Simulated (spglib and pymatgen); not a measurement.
Space group I4₁/amd, origin choice 1 (No. 141); a = 7.3015 Å, b = 7.3015 Å, c = 6.4381 Å, α = 90.00°, β = 90.00°, γ = 90.00°

| atom | site | symmetry | x | y | z |
|---|---|---|---|---|---|
| V | 4b | -4m2 | 0.0000 | 0.0000 | 0.5000 |
| Bi | 4a | -4m2 | 0.0000 | 0.0000 | 0.0000 |
| O | 16h | .m. | 0.3185 | 0.0000 | 0.0793 |

Problem. With the formal charges V +5, Bi +3, O -2, give the electrostatic site potentials and the Ewald energy per formula unit.

Solution. Ewald energy -281.93 eV per VBiO4 (-27202 kJ/mol). Potentials: V (4b) -52.81 V, Bi (4a) -30.98 V, O (16h) 25.86 V (zero of potential: the cell average). This is the point-charge term alone, without repulsion, polarisation or covalency.

Structure: Materials Project mp-545850, relaxed with DFT. (spglib and pymatgen; tolerance 0.01 Å.)
